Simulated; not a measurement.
# Stack of 2H-MoS2 under 2H-WSe2, upper layer turned by 180° in a perpendicular field, part 2 of 3

Wanted: the out-of-plane response of the stack of 2H-MoS2 under 2H-WSe2, upper layer turned by 180°. A positive field points along +c.

Plane-wave DFT, PBE-D3(BJ), built-in PAW.

So far. Step 2 (Relaxing the slab): The lattice constant a goes from 3.250 to 3.217 Å.

## 3. Atoms held, field 0, start network

A sawtooth potential applies the field, turning back in the middle of the vacuum. With the dipole correction the typed value is the field outside the slab. The induced dipole is small, so the SCF threshold is tight.

The cell differs from the one that the last finished run ended in (c 51.153 → 27.479 Å).

File input.yaml:

```yaml
crystal:
  lattice:
    - [3.2166662196, 0.0, 0.0]
    - [-1.6083331098, 2.7857146617, 0.0]
    - [0.0, 0.0, 27.4792480627]
  atoms:
    - { symbol: S, position: [0.3333333333, 0.6666666667, 0.327519879] }
    - { symbol: Mo, position: [0.0, 0.0, 0.3837887238] }
    - { symbol: S, position: [0.3333333333, 0.6666666667, 0.4400184724] }
    - { symbol: Se, position: [0.0, 0.0, 0.5480224596] }
    - { symbol: W, position: [0.3333333333, 0.6666666667, 0.6102363031] }
    - { symbol: Se, position: [0.0, 0.0, 0.672480121] }
kpoints:
  mp_grid: { grid: [18, 18, 1] }
  band_path:
    path: [[0, 0, 0], [0.5, 0, 0], [0.33333333, 0.33333333, 0], [0, 0, 0]]
    npoints: 16
hamiltonian:
  xc: pbe
  dispersion: d3bj
scf:
  occupations: { method: fermi_dirac, width: 0.02585 }
  convergence: { dr2_threshold: 1.0e-10 }
efield:
  axis: 3
  dipole_correction: true
  ramp_position: 0.97
  ramp_width: 0.06
  amplitude: 0
output:
  dos: { projected: true, e_range: [-6, 5] }
  write_potential: true
  write_density: true
  volumetric_format: npy
  elf: true
```

Launch:

```bash
$ dft run input.yaml --threads 4 --pin off --max-ram 8192MiB --backend cpu --events-out ev --progress --plain --runs-dir out
```

Numbers of over 12 decimals in the logs are rounded to 6 here.

Log:

```text
[...]
Crystal: 6 atoms, lattice volume = 246.234 Å³
Basis set: ecut = 420 eV, 4915 PW (Γ)
Bands: 44, of which v1, the nominal top of the filled ones, is band 36 counted from 1 (35 counted from 0)
Symmetry: 6 space group operations
[...]
k-points: 37 of 324 (time reversal used)
[...]
SCF iter   1: F=—  HF=-28089.658339 eV  |F-HF|=—  |Δ(HF+E_count)|=         —  Δρ=3.72e-3  dr2=1.12e-1  ethr=1.77e-3  p=0.044 e·Å  D=3.24e-2 V/Å  ΔV_dip=-0.89 eV  dr2_dipole=1.94e-2  V_vac-E_F(+/−)=4.11/5.00 eV  ⟨swp⟩=10.0  Hψ=7404  notcnv=0
efield: sawtooth ramp at fractional position 0.9700 (set: `efield.ramp_position`, or a place that a band, a saddle search or an elastic batch's reference lends), width 0.0600; the density the first Hamiltonian is built on has a dipole p = 0.044 e·Å; the dipole correction subtracts the counter field D = 3.24e-2 V/Å, which shifts the + side's vacuum level by -0.89 eV against the − side's; the planar-averaged density in the ramp window peaks in size at 1.7e-5 e/Å³
[...]
SCF iter   2: F=—  HF=-28089.658410 eV  |F-HF|=—  |Δ(HF+E_count)|=   7.09e-5  Δρ=2.54e-3  dr2=6.10e-2  ethr=1.55e-4  p=0.011 e·Å  D=8.42e-3 V/Å  ΔV_dip=-0.23 eV  dr2_dipole=3.49e-3  V_vac-E_F(+/−)=4.71/4.94 eV  ⟨swp⟩=3.2  Hψ=2740  notcnv=0  defer=47
[...]
SCF iter  13: F=-28089.656384 eV  HF=-28089.656384 eV  |F-HF|=3.64e-11  |Δ(HF+E_count)|=  5.82e-11  Δρ=7.59e-8  dr2=5.62e-11  ethr=1.00e-12  p=0.008 e·Å  D=6.06e-3 V/Å  ΔV_dip=-0.17 eV  dr2_dipole=6.64e-12  V_vac-E_F(+/−)=4.65/4.82 eV  ⟨swp⟩=9.1  Hψ=5046  notcnv=0
SCF 1 converged in 13 iterations: F = -28089.656384 eV  dr2 = 5.62e-11
[...]
NSCF: frozen V_eff on 49 k-points
efield: sawtooth ramp at fractional position 0.9700 (kept from the solve that this one continues, or follows in the run), width 0.0600; the density the first Hamiltonian is built on has a dipole p = 0.008 e·Å; the dipole correction subtracts the counter field D = 6.06e-3 V/Å, which shifts the + side's vacuum level by -0.17 eV against the − side's; the planar-averaged density in the ramp window peaks in size at 7.1e-6 e/Å³
[...]
SCF converged after 13 iterations
Free energy (F): -28089.656384 eV
[...]
Internal energy: -28089.656384 eV  (E = F + TS)
E sigma→0 (E₀):  -28089.656384 eV
Entropy (-TS):   -0.000000 eV (-0.000 meV/atom)
Fermi energy:    3.154844 eV
Dipole field:    D = 0.006067 V/Å  (p = 0.008256 e·Å, saw-weighted, corrected)
Work function:   Φ+ = 4.6509 eV   Φ− = 4.8176 eV
Levels:          The Fermi level and band energies are counted from a zero that moves with the ramp; work functions are not
[...]
--- Band table (eV; the first three rows and the last of 37) ---
  k-point 0: bands = [... 32 lower, 1.8577, 1.8577, 1.9525, 2.7125, 4.6530, 4.6530, 4.9360, 4.9360, ... 4 higher]
  k-point 1: bands = [... 32 lower, 1.7677, 1.8278, 1.9594, 2.6550, 4.5961, 4.7333, 4.8384, 4.8845, ... 4 higher]
  k-point 2: bands = [... 32 lower, 1.5301, 1.7262, 1.9331, 2.4633, 4.4985, 4.6213, 4.7393, 4.9532, ... 4 higher]
  k-point 36: bands = [... 32 lower, -0.0029, 0.3041, 1.9247, 2.8120, 3.4960, 4.7946, 4.9005, 5.4208, ... 4 higher]
```

Run time: 48 s. Hardware: 4 threads of Intel Xeon at 2.50GHz (Skylake/Cascade Lake), shared host; peak memory 0.89 GiB; 2.8 min of CPU time.

The column dr2 measures how far the density is from self-consistency, as an energy; F and HF (Harris–Foulkes) agree once it is small.

This step gave:

```yaml
dipole_along_the_normal: 0.008256 e·Å
gap_along_the_path: 0.6839 eV
smallest_direct_gap_along_the_path: 0.6839 eV
step_between_the_vacuum_levels: -0.1667 eV
ionisation_energy_upper_face: 4.994 eV
electron_affinity_upper_face: 4.310 eV
ionisation_energy_lower_face: 5.160 eV
gap_the_smaller_of_path_and_mesh: 0.6839 eV
```

Running mean over a fixed 2.7 Å (it still follows the layers) of the planar mean; the ramp of the sawtooth is left out. The electron's electrostatic potential energy less the Fermi level by z:

| z (Å) | electron's electrostatic potential energy less the Fermi level (eV) |
| --- | --- |
| 3.5 | 4.82 |
| 4.0 | 4.82 |
| 4.5 | 4.82 |
| 5.0 | 4.82 |
| 5.5 | 4.81 |
| 6.0 | 4.78 |
| 6.5 | 4.65 |
| 7.0 | 4.03 |
| 7.5 | 2.10 |
| 8.0 | -0.347 |
| 8.5 | -2.66 |
| 9.0 | -5.99 |
| 9.5 | -9.92 |
| 10.0 | -11.6 |
| 10.5 | -11.6 |
| 11.0 | -11.6 |
| 11.5 | -10.5 |
| 12.0 | -6.82 |
| 12.5 | -3.38 |
| 13.0 | -1.72 |
| 13.5 | -0.924 |
| 14.0 | -0.729 |
| 14.5 | -1.88 |
| 15.0 | -4.19 |
| 15.5 | -7.63 |
| 16.0 | -9.81 |
| 16.5 | -10.1 |
| 17.0 | -10.1 |
| 17.5 | -9.86 |
| 18.0 | -7.86 |
| 18.5 | -4.39 |
| 19.0 | -1.84 |
| 19.5 | 0.113 |
| 20.0 | 2.01 |
| 20.5 | 3.67 |
| 21.0 | 4.43 |
| 21.5 | 4.60 |
| 22.0 | 4.64 |
| 22.5 | 4.65 |
| 23.0 | 4.65 |
| 23.5 | 4.65 |
| 24.0 | 4.65 |

The density of states has structure finer than the step of the table below, so its rows give means over 0.2 eV, whole bins alone (the curve runs from -6 to 2.33 eV). Peaks (eV: height): -4.57: 22.5, -4.29: 12.3, -2.99: 7.81, -2.11: 7.88, 0.95: 17.0, 1.20: 7.87, 2.22: 9.32.

Density of states against energy, zero at the Fermi level of the run, which the smearing sets inside the gap; means over each step:

energy (eV), density of states (states/eV a cell) and a bar:
```
     -5.8        5.0 #################
     -5.6        4.1 ##############
     -5.4        1.9 #######
     -5.2        4.2 ##############
     -5.0        5.2 ##################
     -4.8        3.6 ############
     -4.6        8.7 ##############################
     -4.4        3.9 ##############
     -4.2        6.4 ######################
     -4.0        3.4 ############
     -3.8        4.7 ################
     -3.6        4.7 ################
     -3.4        4.1 ##############
     -3.2        5.0 #################
     -3.0        5.9 ####################
     -2.8        4.7 ################
     -2.6        5.4 ###################
     -2.4        5.3 ##################
     -2.2        5.1 ##################
     -2.0        5.8 ####################
     -1.8        5.8 ####################
     -1.6        4.2 ###############
     -1.4        3.0 ##########
     -1.2        3.6 ############
     -1.0        3.4 ############
     -0.8        2.2 #######
     -0.6        1.2 ####
     -0.4        0.4 #
     -0.2        0.0 
      0.0        0.0 
      0.2        0.0 
      0.4        0.2 #
      0.6        0.5 ##
      0.8        3.1 ###########
      1.0        4.6 ################
      1.2        5.5 ###################
      1.4        6.3 ######################
      1.6        4.1 ##############
      1.8        5.7 ####################
      2.0        4.7 ################
      2.2        5.7 ####################
```

Projected DOS per atom over height of the atomic layer and energy from the Fermi level. Layers: S Mo S Se W Se from below.

Ten even steps from '0' (0.00 states/eV) to '9' (3.02 states/eV), each cell a mean:
```
131161
141041
392010
292000
020000
000000
000000
000010
000241
010141
151222
242232
202333
313222
333222
121222
221212
343122
322333
334111
111111
212333
```
Columns: height of the atomic layer (Å) from 9 to 18.5 (not evenly spaced); rows upwards: energy from the Fermi level (eV) from -5.96 to 2.32.

The electronic bands at the labelled points (eV, zero at the Fermi level of the run, which the smearing sets inside the gap):

| point | band 33 | band 34 | band 35 | band 36 | band 37 | band 38 | band 39 | band 40 |
| --- | --- | --- | --- | --- | --- | --- | --- | --- |
| Γ | -1.30 | -1.30 | -1.20 | -0.44 | 1.50 | 1.50 | 1.78 | 1.78 |
| halfway | -2.06 | -1.82 | -1.64 | -1.43 | 1.03 | 1.13 | 1.51 | 1.85 |
| M | -2.27 | -1.80 | -1.43 | -1.01 | 0.94 | 1.46 | 2.44 | 2.56 |
| halfway | -2.99 | -2.65 | -1.54 | -0.70 | 0.83 | 1.72 | 2.13 | 2.24 |
| K | -3.16 | -2.85 | -1.23 | -0.34 | 0.34 | 1.64 | 1.75 | 2.27 |
| halfway | -2.15 | -1.94 | -1.70 | -1.11 | 0.72 | 1.16 | 1.31 | 1.63 |
| Γ | -1.30 | -1.30 | -1.20 | -0.44 | 1.50 | 1.50 | 1.78 | 1.78 |

Valence density in the ca plane at fractional y = 0.667, with atoms of S and W within 0.2 Å of it. It is the smooth field of the valence electrons, not physical close to the nuclei.

Ten steps, logarithmic in the rise over the least value, from '0' (0.0 e/Å³) to '9' (5.0 e/Å³), each cell a mean:
```
11233456543332111345554444445553210000000000
01233456543332111345554433445553210000000000
13455444444544211234444555444443210000000000
35666544456665421123445788754332100000000000
46656653456656531112347999864321000000000000
46656653456556531112347999964321000000000000
35666644456666421123345899754332100000000000
23455544445554321234444566544443100000000000
```
Columns run along c (16.0 Å, from fractional 0.29 to 0.87 of the cell), rows up along a (3.2 Å). Atoms in or near the plane, at fractional coordinates: S at (0.33, 0.33), S at (0.44, 0.33), W at (0.61, 0.33).

Electrostatic potential energy in the ca plane at fractional y = 0.667, with atoms of S and W within 0.2 Å of it. With pseudopotentials it is smooth inside the atoms' cores, unlike the true potential.

Ten even steps from '0' (-39 eV) to '9' (8 eV), each cell a mean:
```
99999999999999999999988655789999999866788888
99999999999999999999988655789999999766788888
99999999999999999998788767887889999887886667
99999999999999999973237888752368999998852014
99999999999999999841114888611127999999720001
99999999999999999841214888612127999999720000
99999999999999999962126888741258999998851003
99999999999999999997778777877789999888876557
```
Columns run along c (16.0 Å, from fractional 0.06 to 0.65 of the cell; values clipped at the 3rd and 97th percentile), rows up along a (3.2 Å). Atoms in or near the plane, at fractional coordinates: S at (0.33, 0.33), S at (0.44, 0.33), W at (0.61, 0.33).

ELF in the ca plane at fractional y = 0.667, with atoms of S and W within 0.2 Å of it. It is the smooth field of the valence electrons, not physical close to the nuclei.

Ten even steps from '0' (0.00) to '9' (0.94), each cell a mean:
```
00000000000000000012331232123320026777653334
00000000000000000012221232122210026777653334
00000000000000012467764222367763014666632223
00000000000000147898787412688898301244335663
00000000000001368996247523762499600012256356
00000000000001368996147523751399610012256256
00000000000000257998787423687798401234336664
00000000000000013678875222478875113566532332
```
Columns run along c (16.0 Å, from fractional 0.06 to 0.65 of the cell), rows up along a (3.2 Å). Atoms in or near the plane, at fractional coordinates: S at (0.33, 0.33), S at (0.44, 0.33), W at (0.61, 0.33).

The gap is 0.68 eV, with the valence edge 4.99 eV and the conduction edge 4.31 eV under the upper vacuum level. Spin-orbit coupling, left out in this run, matters for the bands of elements this heavy.

## 4. Atoms held, field 0.05 V/Å

Changes to input.yaml since step 3:

```diff
@@ -28,5 +28,4 @@
   ramp_width: 0.06
-  amplitude: 0
+  amplitude: 0.05
 output:
-  dos: { projected: true, e_range: [-6, 5] }
   write_potential: true
@@ -34,2 +33 @@
   volumetric_format: npy
-  elf: true
```

Log:

```text
[...]
Crystal: 6 atoms, lattice volume = 246.234 Å³
Basis set: ecut = 420 eV, 4915 PW (Γ)
Bands: 44, of which v1, the nominal top of the filled ones, is band 36 counted from 1 (35 counted from 0)
Symmetry: 6 space group operations
[...]
k-points: 37 of 324 (time reversal used)
[...]
k-point 0: bands = [... 32 lower, 1.8792, 1.8792, 1.9525, 2.7160, 4.6351, 4.6351, 4.9176, 4.9176, ... 4 higher]
  k-point 1: bands = [... 32 lower, 1.7892, 1.8429, 1.9642, 2.6591, 4.5779, 4.7158, 4.8201, 4.8659, ... 4 higher]
  k-point 2: bands = [... 32 lower, 1.5516, 1.7378, 1.9372, 2.4702, 4.4786, 4.6048, 4.7218, 4.9347, ... 4 higher]
  k-point 36: bands = [... 32 lower, -0.0154, 0.3238, 1.9069, 2.8331, 3.4781, 4.8159, 4.8932, 5.4030, ... 4 higher]
[key lines of the parts left out:]
SCF converged after 17 iterations
Free energy (F): -28089.657465 eV
Fermi energy:    3.156336 eV
Dipole field:    D = 0.025726 V/Å  (p = 0.035007 e·Å, saw-weighted, corrected)
```

Run time: 49 s. Hardware: 4 threads; peak memory 0.88 GiB.

The dipole is 0.0350 e·Å, 0.0268 e·Å from its value without field, and the gap 0.645 eV.

## 5. Atoms held, field -0.05 V/Å

Changes to input.yaml since step 4:

```diff
@@ -28,3 +28,3 @@
   ramp_width: 0.06
-  amplitude: 0.05
+  amplitude: -0.05
 output:
```

Log:

```text
[...]
Crystal: 6 atoms, lattice volume = 246.234 Å³
Basis set: ecut = 420 eV, 4915 PW (Γ)
Bands: 44, of which v1, the nominal top of the filled ones, is band 36 counted from 1 (35 counted from 0)
Symmetry: 6 space group operations
[...]
k-points: 37 of 324 (time reversal used)
[...]
k-point 0: bands = [... 32 lower, 1.8360, 1.8360, 1.9520, 2.7097, 4.6707, 4.6707, 4.9544, 4.9544, ... 4 higher]
  k-point 1: bands = [... 32 lower, 1.7460, 1.8105, 1.9558, 2.6514, 4.6141, 4.7507, 4.8568, 4.9032, ... 4 higher]
  k-point 2: bands = [... 32 lower, 1.5084, 1.7122, 1.9304, 2.4571, 4.5181, 4.6378, 4.7567, 4.9717, ... 4 higher]
  k-point 36: bands = [... 32 lower, 0.0102, 0.2844, 1.9424, 2.7907, 3.5138, 4.7730, 4.9068, 5.4385, ... 4 higher]
[key lines of the parts left out:]
SCF converged after 17 iterations
Free energy (F): -28089.656640 eV
Fermi energy:    3.153297 eV
Dipole field:    D = -0.013591 V/Å  (p = -0.018494 e·Å, saw-weighted, corrected)
```

It took 44 s on 4 threads; peak memory 0.88 GiB; 2.8 min of CPU time.

The dipole is -0.0185 e·Å, -0.0268 e·Å from its value without field, and the gap 0.723 eV.

## 6. Single point, field 0.1 V/Å

Changes to input.yaml since step 5:

```diff
@@ -26,5 +26,5 @@
   dipole_correction: true
-  ramp_position: 0.97
-  ramp_width: 0.06
-  amplitude: -0.05
+  ramp_position: 0.96
+  ramp_width: 0.0855
+  amplitude: 0.1
 output:
```

Log:

```text
[...]
Crystal: 6 atoms, lattice volume = 246.234 Å³
Basis set: ecut = 420 eV, 4915 PW (Γ)
Bands: 44, of which v1, the nominal top of the filled ones, is band 36 counted from 1 (35 counted from 0)
Symmetry: 6 space group operations
[...]
k-points: 37 of 324 (time reversal used)
[...]
k-point 0: bands = [... 32 lower, 1.8962, 1.8962, 1.9479, 2.7159, 4.6130, 4.6130, 4.8951, 4.8951, ... 4 higher]
  k-point 1: bands = [... 32 lower, 1.8062, 1.8514, 1.9667, 2.6598, 4.5555, 4.6939, 4.7976, 4.8431, ... 4 higher]
  k-point 2: bands = [... 32 lower, 1.5686, 1.7428, 1.9388, 2.4737, 4.4544, 4.5843, 4.6999, 4.9120, ... 4 higher]
  k-point 36: bands = [... 32 lower, -0.0316, 0.3393, 1.8850, 2.8498, 3.4560, 4.8327, 4.8807, 5.3810, ... 4 higher]
[key lines of the parts left out:]
SCF converged after 17 iterations
Free energy (F): -28089.659885 eV
Fermi energy:    3.153579 eV
Dipole field:    D = 0.045395 V/Å  (p = 0.061772 e·Å, saw-weighted, corrected)
```

It took 43 s on 4 threads; peak memory 0.87 GiB; 2.7 min of CPU time.

The dipole is 0.0618 e·Å, 0.0535 e·Å from its value without field, and the gap 0.606 eV.

## 7. Single point, field -0.1 V/Å

Changes to input.yaml since step 6:

```diff
@@ -28,3 +28,3 @@
   ramp_width: 0.0855
-  amplitude: 0.1
+  amplitude: -0.1
 output:
```

Log:

```text
[...]
Crystal: 6 atoms, lattice volume = 246.234 Å³
Basis set: ecut = 420 eV, 4915 PW (Γ)
Bands: 44, of which v1, the nominal top of the filled ones, is band 36 counted from 1 (35 counted from 0)
Symmetry: 6 space group operations
[...]
k-points: 37 of 324 (time reversal used)
[...]
k-point 0: bands = [... 32 lower, 1.8191, 1.8191, 1.9561, 2.7125, 4.6933, 4.6933, 4.9777, 4.9777, ... 4 higher]
  k-point 1: bands = [... 32 lower, 1.7291, 1.7967, 1.9581, 2.6536, 4.6370, 4.7729, 4.8801, 4.9269, ... 4 higher]
  k-point 2: bands = [... 32 lower, 1.4915, 1.7014, 1.9337, 2.4568, 4.5424, 4.6593, 4.7790, 4.9953, ... 4 higher]
  k-point 36: bands = [... 32 lower, 0.0287, 0.2697, 1.9650, 2.7741, 3.5366, 4.7562, 4.9170, 5.4611, ... 4 higher]
[key lines of the parts left out:]
SCF converged after 18 iterations
Free energy (F): -28089.658233 eV
Fermi energy:    3.156856 eV
Dipole field:    D = -0.033244 V/Å  (p = -0.045238 e·Å, saw-weighted, corrected)
```

It took 44 s on 4 threads; peak memory 0.88 GiB; 2.8 min of CPU time.

The dipole is -0.0452 e·Å, -0.0535 e·Å from its value without field, and the gap 0.762 eV.

## 8. Single point, field 0.2 V/Å

Changes to input.yaml since step 7:

```diff
@@ -28,3 +28,3 @@
   ramp_width: 0.0855
-  amplitude: -0.1
+  amplitude: 0.2
 output:
```

Log:

```text
[...]
Crystal: 6 atoms, lattice volume = 246.234 Å³
Basis set: ecut = 420 eV, 4915 PW (Γ)
Bands: 44, of which v1, the nominal top of the filled ones, is band 36 counted from 1 (35 counted from 0)
Symmetry: 6 space group operations
[...]
k-points: 37 of 324 (time reversal used)
[...]
k-point 0: bands = [... 32 lower, 1.9330, 1.9330, 1.9412, 2.7212, 4.5722, 4.5722, 4.8536, 4.8536, ... 4 higher]
  k-point 1: bands = [... 32 lower, 1.8430, 1.8630, 1.9822, 2.6664, 4.5140, 4.6536, 4.7562, 4.8013, ... 4 higher]
  k-point 2: bands = [... 32 lower, 1.6055, 1.7485, 1.9510, 2.4861, 4.4090, 4.5470, 4.6596, 4.8704, ... 4 higher]
  k-point 36: bands = [... 32 lower, -0.0584, 0.3736, 1.8445, 2.8859, 3.4153, 4.8569, 4.8692, 5.3405, ... 4 higher]
[key lines of the parts left out:]
SCF converged after 16 iterations
Free energy (F): -28089.668741 eV
Fermi energy:    3.151284 eV
Dipole field:    D = 0.084767 V/Å  (p = 0.115349 e·Å, saw-weighted, corrected)
```

Run time: 40 s. Hardware: 4 threads; peak memory 0.88 GiB; 2.5 min of CPU time.

The dipole is 0.115 e·Å, 0.107 e·Å from its value without field, and the gap 0.529 eV.

## 9. Single point, field -0.2 V/Å

Changes to input.yaml since step 8:

```diff
@@ -28,3 +28,3 @@
   ramp_width: 0.0855
-  amplitude: 0.2
+  amplitude: -0.2
 output:
```

Log:

```text
[...]
Crystal: 6 atoms, lattice volume = 246.234 Å³
Basis set: ecut = 420 eV, 4915 PW (Γ)
Bands: 44, of which v1, the nominal top of the filled ones, is band 36 counted from 1 (35 counted from 0)
Symmetry: 6 space group operations
[...]
k-points: 37 of 324 (time reversal used)
[...]
k-point 0: bands = [... 32 lower, 1.7789, 1.7789, 1.9574, 2.7146, 4.7327, 4.7327, 5.0188, 5.0188, ... 4 higher]
  k-point 1: bands = [... 32 lower, 1.6889, 1.7601, 1.9582, 2.6544, 4.6768, 4.8114, 4.9212, 4.9688, ... 4 higher]
  k-point 2: bands = [... 32 lower, 1.4513, 1.6697, 1.9364, 2.4531, 4.5848, 4.6969, 4.8176, 5.0367, ... 4 higher]
  k-point 36: bands = [... 32 lower, 0.0613, 0.2348, 2.0044, 2.7347, 3.5764, 4.7163, 4.9282, 5.5006, ... 4 higher]
[key lines of the parts left out:]
SCF converged after 17 iterations
Free energy (F): -28089.665431 eV
Fermi energy:    3.159937 eV
Dipole field:    D = -0.072546 V/Å  (p = -0.098718 e·Å, saw-weighted, corrected)
```

Elapsed: 45 s, on 4 threads; peak memory 0.88 GiB; 2.7 min of CPU time.

The dipole is -0.0987 e·Å, -0.107 e·Å from its value without field, and the gap 0.842 eV.

(Continued in part 3 of 3.)

[Logs are printed without paths, hosts, clocks, repeated set-up lines and the standing remarks that a program may print on its own settings, such as how far it seeks lower states.]

[Hosts, paths, dates, database ids (printed as entryN), source tags and the programs' standing remarks are cut or masked in the printed files.]

[Maps of the electrostatic potential energy from the program leave out the sawtooth potential of an applied field or a dipole correction, so their vacuum need not be flat; planar profiles and work functions include it.]

[The density of states shown here was stored with 400 of the rows of the run's finer table, so its peaks can read low, often by over a quarter, or be missed, and its means over a window can be off by a tenth or more.]
